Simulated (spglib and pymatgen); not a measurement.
La6Mg23Si: a form to analyse

A powder of La6Mg23Si is cubic.

Simulated powder pattern, Cu Kα, λ = 1.54184 Å (kinematic, ideal powder, no thermal factors, no anomalous dispersion; the 18 strongest lines at most, above 1 %, up to 2θ = 90°):

```json
[
 {"2θ (°)": "10.47", "I/Imax (%)": "28"},
 {"2θ (°)": "12.09", "I/Imax (%)": "21"},
 {"2θ (°)": "21.02", "I/Imax (%)": "52"},
 {"2θ (°)": "24.32", "I/Imax (%)": "37"},
 {"2θ (°)": "26.54", "I/Imax (%)": "30"},
 {"2θ (°)": "27.24", "I/Imax (%)": "13"},
 {"2θ (°)": "29.90", "I/Imax (%)": "33"},
 {"2θ (°)": "31.76", "I/Imax (%)": "100"},
 {"2θ (°)": "34.66", "I/Imax (%)": "79"},
 {"2θ (°)": "36.84", "I/Imax (%)": "21"},
 {"2θ (°)": "44.18", "I/Imax (%)": "30"},
 {"2θ (°)": "47.72", "I/Imax (%)": "23"},
 {"2θ (°)": "51.07", "I/Imax (%)": "24"},
 {"2θ (°)": "53.08", "I/Imax (%)": "29"},
 {"2θ (°)": "54.26", "I/Imax (%)": "17"},
 {"2θ (°)": "63.20", "I/Imax (%)": "16"},
 {"2θ (°)": "66.01", "I/Imax (%)": "26"},
 {"2θ (°)": "89.58", "I/Imax (%)": "12"}
]
```

Problem. Assign Miller indices and find the cell.

Solution. Centring F, a = 14.6397 Å, b = 14.6397 Å, c = 14.6397 Å, α = 90.00°, β = 90.00°, γ = 90.00°. Lines: 10.47° (111), 12.09° (200), 21.02° (222), 24.32° (400), 26.54° (331), 27.24° (420), 29.90° (422), 31.76° (511)+(333), 34.66° (440), 36.84° (600), 44.18° (551)+(711), 47.72° (731)+(553), 51.07° (733), 53.08° (822)+(660), 54.26° (555)+(751), 63.20° (933)+(771), 66.01° (951)+(773), 89.58° (11 7 3)+(13 3 1). The structure behind the pattern has space group Fm-3m (No. 225); the lines alone need not fix it.

Structure: Materials Project mp-1211430, relaxed with DFT. (spglib and pymatgen; tolerance 0.01 Å.)
